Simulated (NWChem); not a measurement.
```csv
,SMILES,formula,geometry optimised at
A,[Si@@H](Cl)(O)F,SiH2OClF,PBE0/def2-SVP
B,C1C(C1)F,C3H5F,PBE-D3(BJ)/def2-SVP
C,[F][Zr]([Cl])([Cl])[Cl],ZrCl3F,PBE0/def2-SVP
D,[F][Al]([I])[I],AlI2F,PBE-D3(BJ)/def2-SVP
```

**Question.** Rank by dipole moment, lowest first, as NWChem gives it at LDA (Slater exchange, VWN5)/def2-SVP; def2 core potentials past Kr. Flexible species stand in one conformer each, which need not be the lowest.

**Answer.** C (0.05 D), D (0.93 D), A (1.25 D), B (1.52 D)
